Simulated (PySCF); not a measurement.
PySCF input for CH2ClFOSi, SMILES F[Si@H](Cl)C=O, PBE/def2-TZVP. Geometry optimised at B3LYP-D3(BJ)/def2-SVP. The structure was generated by enumeration; whether it is a known compound was not checked. The values are those of a single conformer.

```python
import numpy as np
from pyscf import gto, scf, dft, lo
from pyscf.data import radii
from pyscf.prop.polarizability import rks as pol

mol = gto.M(
    atom='''
    O     2.46356097   -0.68855455   -0.05311172
    C     1.55447223   -0.05549732   -0.53717494
    Si   -0.26352131   -0.47582142   -0.08378721
    F    -1.14442892   -0.52584647   -1.44486630
    Cl   -0.96639278    1.07029196    1.08430217
    H     1.75677292    0.80703879   -1.23263326
    H    -0.37425842   -1.76646370    0.62425739
    ''',
    basis='def2-TZVP',
    charge=0,
    spin=0,
    max_memory=1600,
    verbose=4,
)
mf = dft.RKS(mol, xc='pbe').density_fit(auxbasis='def2-universal-jkfit')
mf.grids.level = 3
mf.conv_tol = 1e-10
mf.max_cycle = 100
mf.kernel()
mf.analyze()

# [left out here: the lines that compute and print the populations, bond orders and multipoles]
```

Log of the run:

```
[...]
MO #77  energy= 1.08133192510031   occ= 0
MO #78  energy= 1.08998028095519   occ= 0
MO #79  energy= 1.11388460781816   occ= 0
MO #80  energy= 1.15754311661254   occ= 0
MO #81  energy= 1.16606131656595   occ= 0
MO #82  energy= 1.19447851074577   occ= 0
MO #83  energy= 1.22632895054182   occ= 0
MO #84  energy= 1.32559642547744   occ= 0
MO #85  energy= 1.35739528744113   occ= 0
MO #86  energy= 1.36383025445781   occ= 0
MO #87  energy= 1.37395224622676   occ= 0
MO #88  energy= 1.45602655660749   occ= 0
MO #89  energy= 1.50893393205634   occ= 0
MO #90  energy= 1.51946807826467   occ= 0
MO #91  energy= 1.55459327004235   occ= 0
MO #92  energy= 1.61823706228565   occ= 0
MO #93  energy= 1.67250916085129   occ= 0
MO #94  energy= 1.68114807601576   occ= 0
MO #95  energy= 1.72906846572608   occ= 0
MO #96  energy= 1.7607205150293    occ= 0
MO #97  energy= 1.7716839839951    occ= 0
MO #98  energy= 1.78022294311751   occ= 0
MO #99  energy= 1.81096136678217   occ= 0
MO #100 energy= 1.85496273227689   occ= 0
MO #101 energy= 1.85801222873961   occ= 0
MO #102 energy= 1.90206438445359   occ= 0
MO #103 energy= 1.96883010945336   occ= 0
MO #104 energy= 1.97248901772716   occ= 0
MO #105 energy= 1.97905563191112   occ= 0
MO #106 energy= 2.014116813217     occ= 0
MO #107 energy= 2.03089887167683   occ= 0
MO #108 energy= 2.06372123746055   occ= 0
MO #109 energy= 2.09756734346508   occ= 0
MO #110 energy= 2.112665493371     occ= 0
MO #111 energy= 2.13918905723019   occ= 0
MO #112 energy= 2.14409527868899   occ= 0
MO #113 energy= 2.17949527287399   occ= 0
MO #114 energy= 2.22597754563822   occ= 0
MO #115 energy= 2.25060843652175   occ= 0
MO #116 energy= 2.29437466558415   occ= 0
MO #117 energy= 2.3659937953269    occ= 0
MO #118 energy= 2.39270144286536   occ= 0
MO #119 energy= 2.41185621405381   occ= 0
MO #120 energy= 2.4496125443447    occ= 0
MO #121 energy= 2.48199678231142   occ= 0
MO #122 energy= 2.55160547972541   occ= 0
MO #123 energy= 2.58874453877152   occ= 0
MO #124 energy= 2.64450211347814   occ= 0
MO #125 energy= 2.75843509925134   occ= 0
MO #126 energy= 2.82397975748634   occ= 0
MO #127 energy= 2.86626609248742   occ= 0
MO #128 energy= 2.88174772123183   occ= 0
MO #129 energy= 2.90844802701249   occ= 0
MO #130 energy= 2.92096904240358   occ= 0
MO #131 energy= 3.02070443039725   occ= 0
MO #132 energy= 3.04529489485263   occ= 0
MO #133 energy= 3.1150453612713    occ= 0
MO #134 energy= 3.16060790371054   occ= 0
MO #135 energy= 3.20378675884168   occ= 0
MO #136 energy= 3.22500604301563   occ= 0
MO #137 energy= 3.24252955569411   occ= 0
MO #138 energy= 3.46263453080918   occ= 0
MO #139 energy= 3.51467821537132   occ= 0
MO #140 energy= 3.59107224653111   occ= 0
MO #141 energy= 3.61683034478581   occ= 0
MO #142 energy= 3.89923088411677   occ= 0
MO #143 energy= 3.96732418652402   occ= 0
MO #144 energy= 4.17225168020723   occ= 0
MO #145 energy= 5.01329502965127   occ= 0
MO #146 energy= 5.02312829317278   occ= 0
MO #147 energy= 5.32732122254371   occ= 0
MO #148 energy= 5.40252803881103   occ= 0
MO #149 energy= 5.89519135329055   occ= 0
MO #150 energy= 5.95551891979492   occ= 0
MO #151 energy= 6.06072627313795   occ= 0
MO #152 energy= 6.08965587796082   occ= 0
MO #153 energy= 6.1317832921312    occ= 0
MO #154 energy= 6.15301714960311   occ= 0
MO #155 energy= 6.16109514872114   occ= 0
MO #156 energy= 6.23992606774851   occ= 0
MO #157 energy= 6.61113619948291   occ= 0
MO #158 energy= 6.68177960535984   occ= 0
MO #159 energy= 6.70872888832365   occ= 0
MO #160 energy= 6.70909189402537   occ= 0
MO #161 energy= 6.73099905751799   occ= 0
MO #162 energy= 6.73578748566396   occ= 0
MO #163 energy= 6.7647362225641    occ= 0
MO #164 energy= 6.77882095177857   occ= 0
MO #165 energy= 6.86116987379885   occ= 0
MO #166 energy= 7.00692783148322   occ= 0
MO #167 energy= 8.13813248127845   occ= 0
MO #168 energy= 8.15023060161602   occ= 0
MO #169 energy= 8.38448542953196   occ= 0
MO #170 energy= 8.39306309723731   occ= 0
MO #171 energy= 8.55320977949141   occ= 0
MO #172 energy= 10.5309201858048   occ= 0
MO #173 energy= 10.5360836820282   occ= 0
MO #174 energy= 10.6443739394628   occ= 0
MO #175 energy= 11.3322718936833   occ= 0
MO #176 energy= 22.1954435199374   occ= 0
MO #177 energy= 24.6593296243444   occ= 0
MO #178 energy= 43.2356917702883   occ= 0
MO #179 energy= 56.4153546693597   occ= 0
 ** Mulliken pop on meta-lowdin orthogonal AOs  **
 ** Mulliken pop  **
pop of  0 O 1s            1.99993
pop of  0 O 2s            1.68840
pop of  0 O 3s            0.00872
pop of  0 O 4s            0.00048
pop of  0 O 5s            0.00005
pop of  0 O 2px           1.64013
pop of  0 O 2py           1.51684
pop of  0 O 2pz           1.42958
pop of  0 O 3px           0.00373
pop of  0 O 3py           0.00404
pop of  0 O 3pz           0.00328
pop of  0 O 4px           0.00030
pop of  0 O 4py           0.00007
pop of  0 O 4pz           0.00005
pop of  0 O 3dxy          0.00485
pop of  0 O 3dyz          0.00177
pop of  0 O 3dz^2         0.00168
pop of  0 O 3dxz          0.00355
pop of  0 O 3dx2-y2       0.00241
pop of  0 O 4dxy          0.00030
pop of  0 O 4dyz          0.00012
pop of  0 O 4dz^2         0.00007
pop of  0 O 4dxz          0.00019
pop of  0 O 4dx2-y2       0.00012
pop of  0 O 4f-3          0.00031
pop of  0 O 4f-2          0.00032
pop of  0 O 4f-1          0.00003
pop of  0 O 4f+0          0.00013
pop of  0 O 4f+1          0.00008
pop of  0 O 4f+2          0.00009
pop of  0 O 4f+3          0.00012
pop of  1 C 1s            1.99986
pop of  1 C 2s            1.08127
pop of  1 C 3s            0.00804
pop of  1 C 4s            0.00251
pop of  1 C 5s            0.00036
pop of  1 C 2px           1.04582
pop of  1 C 2py           0.92249
pop of  1 C 2pz           0.86277
pop of  1 C 3px           0.01067
pop of  1 C 3py           0.00582
pop of  1 C 3pz           0.00427
pop of  1 C 4px           0.00216
pop of  1 C 4py           0.00084
pop of  1 C 4pz           0.00054
pop of  1 C 3dxy          0.00199
pop of  1 C 3dyz          0.00230
pop of  1 C 3dz^2         0.00215
pop of  1 C 3dxz          0.00212
pop of  1 C 3dx2-y2       0.00507
pop of  1 C 4dxy          0.00061
pop of  1 C 4dyz          0.00015
pop of  1 C 4dz^2         0.00019
pop of  1 C 4dxz          0.00066
pop of  1 C 4dx2-y2       0.00052
pop of  1 C 4f-3          0.00070
pop of  1 C 4f-2          0.00048
pop of  1 C 4f-1          0.00038
pop of  1 C 4f+0          0.00049
pop of  1 C 4f+1          0.00028
pop of  1 C 4f+2          0.00078
pop of  1 C 4f+3          0.00044
pop of  2 Si 1s           1.99998
pop of  2 Si 2s           1.99958
pop of  2 Si 3s           1.02022
pop of  2 Si 4s           0.00953
pop of  2 Si 5s           0.00044
pop of  2 Si 2px          1.99980
pop of  2 Si 2py          1.99980
pop of  2 Si 2pz          1.99979
pop of  2 Si 3px          0.60208
pop of  2 Si 3py          0.72522
pop of  2 Si 3pz          0.51782
pop of  2 Si 4px          0.01451
pop of  2 Si 4py          0.01576
pop of  2 Si 4pz          0.01441
pop of  2 Si 5px          0.00149
pop of  2 Si 5py          0.00045
pop of  2 Si 5pz          0.00159
pop of  2 Si 6px          0.00013
pop of  2 Si 6py          0.00007
pop of  2 Si 6pz          0.00015
pop of  2 Si 3dxy         0.00866
pop of  2 Si 3dyz         0.01465
pop of  2 Si 3dz^2        0.01346
pop of  2 Si 3dxz         0.00850
pop of  2 Si 3dx2-y2      0.01137
pop of  2 Si 4dxy         0.00151
pop of  2 Si 4dyz         0.00362
pop of  2 Si 4dz^2        0.00253
pop of  2 Si 4dxz         0.00349
pop of  2 Si 4dx2-y2      0.00342
pop of  2 Si 4f-3         0.00060
pop of  2 Si 4f-2         0.00067
pop of  2 Si 4f-1         0.00089
pop of  2 Si 4f+0         0.00066
pop of  2 Si 4f+1         0.00063
pop of  2 Si 4f+2         0.00174
pop of  2 Si 4f+3         0.00053
pop of  3 F 1s            1.99995
pop of  3 F 2s            1.85015
pop of  3 F 3s            0.00208
pop of  3 F 4s            0.00049
pop of  3 F 5s            0.00006
pop of  3 F 2px           1.87195
pop of  3 F 2py           1.91600
pop of  3 F 2pz           1.81080
pop of  3 F 3px           0.00168
pop of  3 F 3py           0.00250
pop of  3 F 3pz           0.00090
pop of  3 F 4px           0.00038
pop of  3 F 4py           0.00012
pop of  3 F 4pz           0.00080
pop of  3 F 3dxy          0.00060
pop of  3 F 3dyz          0.00131
pop of  3 F 3dz^2         0.00259
pop of  3 F 3dxz          0.00314
pop of  3 F 3dx2-y2       0.00074
pop of  3 F 4dxy          0.00010
pop of  3 F 4dyz          0.00022
pop of  3 F 4dz^2         0.00046
pop of  3 F 4dxz          0.00059
pop of  3 F 4dx2-y2       0.00014
pop of  3 F 4f-3          0.00001
pop of  3 F 4f-2          0.00003
pop of  3 F 4f-1          0.00003
pop of  3 F 4f+0          0.00005
pop of  3 F 4f+1          0.00012
pop of  3 F 4f+2          0.00005
pop of  3 F 4f+3          0.00001
pop of  4 Cl 1s           1.99999
pop of  4 Cl 2s           1.99963
pop of  4 Cl 3s           1.86361
pop of  4 Cl 4s           0.00138
pop of  4 Cl 5s           0.00021
pop of  4 Cl 2px          1.99989
pop of  4 Cl 2py          1.99988
pop of  4 Cl 2pz          1.99989
pop of  4 Cl 3px          1.85769
pop of  4 Cl 3py          1.70755
pop of  4 Cl 3pz          1.79354
pop of  4 Cl 4px          0.00140
pop of  4 Cl 4py          0.00219
pop of  4 Cl 4pz          0.00166
pop of  4 Cl 5px          0.00019
pop of  4 Cl 5py          0.00038
pop of  4 Cl 5pz          0.00027
pop of  4 Cl 6px          0.00010
pop of  4 Cl 6py          0.00012
pop of  4 Cl 6pz          0.00011
pop of  4 Cl 3dxy         0.00416
pop of  4 Cl 3dyz         0.00733
pop of  4 Cl 3dz^2        0.00262
pop of  4 Cl 3dxz         0.00277
pop of  4 Cl 3dx2-y2      0.00393
pop of  4 Cl 4dxy         0.00033
pop of  4 Cl 4dyz         0.00038
pop of  4 Cl 4dz^2        0.00033
pop of  4 Cl 4dxz         0.00021
pop of  4 Cl 4dx2-y2      0.00030
pop of  4 Cl 4f-3         0.00018
pop of  4 Cl 4f-2         0.00041
pop of  4 Cl 4f-1         0.00032
pop of  4 Cl 4f+0         0.00022
pop of  4 Cl 4f+1         0.00008
pop of  4 Cl 4f+2         0.00037
pop of  4 Cl 4f+3         0.00025
pop of  5 H 1s            0.90548
pop of  5 H 2s            0.00629
pop of  5 H 3s            0.00335
pop of  5 H 2px           0.00036
pop of  5 H 2py           0.00057
pop of  5 H 2pz           0.00038
pop of  6 H 1s            1.07131
pop of  6 H 2s            0.00587
pop of  6 H 3s            0.00118
pop of  6 H 2px           0.00021
pop of  6 H 2py           0.00365
pop of  6 H 2pz           0.00130
 [note: PySCF takes these on meta-Lowdin orbitals]
 ** Mulliken atomic charges  **
charge of    0O =     -0.31173
charge of    1C =      0.03329
charge of    2Si =      1.00027
charge of    3F =     -0.46804
charge of    4Cl =     -0.25386
charge of    5H =      0.08359
charge of    6H =     -0.08352
Dipole moment(X, Y, Z, Debye): -0.45058,  0.30336, -0.23766
Mulliken charges [-1.877e-01  4.000e-04  5.726e-01 -2.686e-01 -1.932e-01  8.630e-02
 -9.800e-03] spin [0. 0. 0. 0. 0. 0. 0.]
lowdin charges [ 0.156  -0.4022 -0.1181  0.0213  0.2626  0.107  -0.0265] spin [0. 0. 0. 0. 0. 0. 0.]
meta_lowdin charges [-0.3117  0.0333  1.0003 -0.468  -0.2539  0.0836 -0.0835] spin [0. 0. 0. 0. 0. 0. 0.]
IAO charges [-0.3206 -0.0293  1.1445 -0.5054 -0.2801  0.1091 -0.1182] spin [0. 0. 0. 0. 0. 0. 0.]
bond order O1-C2: Mayer 2.060, Wiberg (Lowdin) 2.820
bond order O1-Si3: Mayer 0.075, Wiberg (Lowdin) 0.217
bond order C2-Si3: Mayer 0.908, Wiberg (Lowdin) 1.081
bond order Si3-F4: Mayer 1.153, Wiberg (Lowdin) 1.744
bond order Si3-Cl5: Mayer 1.200, Wiberg (Lowdin) 1.865
bond order C2-H6: Mayer 0.874, Wiberg (Lowdin) 0.886
bond order Si3-H7: Mayer 0.915, Wiberg (Lowdin) 0.916
dipole / D [-0.4506  0.3034 -0.2377] traceless quadrupole (Buckingham) / D A [[-6.127   4.1048 -4.0316]
 [ 4.1048  3.9388 -0.9984]
 [-4.0316 -0.9984  2.1882]]
ESP charges [-0.3561  0.3529  0.2544 -0.1805 -0.1016  0.0131  0.0177]
Isotropic polarizability 51.4941608849
Polarizability anisotropy 9.52561325824
```

The calculation finished and met its thresholds.

Cost: roughly 70 core-seconds.
